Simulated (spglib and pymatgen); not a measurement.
Ba3LiRu2O9 structure problem

A powder of Ba3LiRu2O9 is hexagonal.

Simulated powder pattern, Cu Kα, λ = 1.54184 Å (kinematic, ideal powder, no thermal factors, no anomalous dispersion; the 18 strongest lines at most, above 1 %, up to 2θ = 90°):

```
2θ (°)  I/Imax (%)
------  ----------
17.45           14
21.41           23
25.53           23
30.44           49
30.47          100
35.85           22
37.54           17
39.64           11
40.16           21
43.61           33
47.74           14
54.13           19
54.15           20
57.70           13
60.71          9.0
63.41           20
69.44          9.5
88.09           11
```

### Question
Index the lines and give the lattice centring and cell parameters.

### Answer
Centring P, a = b = 5.868 Å, c = 14.394 Å, α = β = 90.00°, γ = 120.00°. Lines: 17.45° (1 0 -1 0), 21.41° (1 0 -1 2), 25.53° (1 0 -1 3), 30.44° (1 0 -1 4), 30.47° (1 1 -2 0), 35.85° (1 0 -1 5), 37.54° (2 0 -2 2), 39.64° (1 1 -2 4), 40.16° (2 0 -2 3), 43.61° (2 0 -2 4), 47.74° (2 0 -2 5), 54.13° (2 1 -3 4), 54.15° (3 0 -3 0), 57.70° (2 1 -3 5), 60.71° (1 0 -1 9), 63.41° (2 2 -4 0), 69.44° (2 0 -2 9), 88.09° (4 1 -5 0). The structure behind the pattern has space group P6₃/mmc (No. 194); the lines alone need not fix it.

Structure: Materials Project mp-542122, relaxed with DFT. (spglib and pymatgen; tolerance 0.01 Å.)
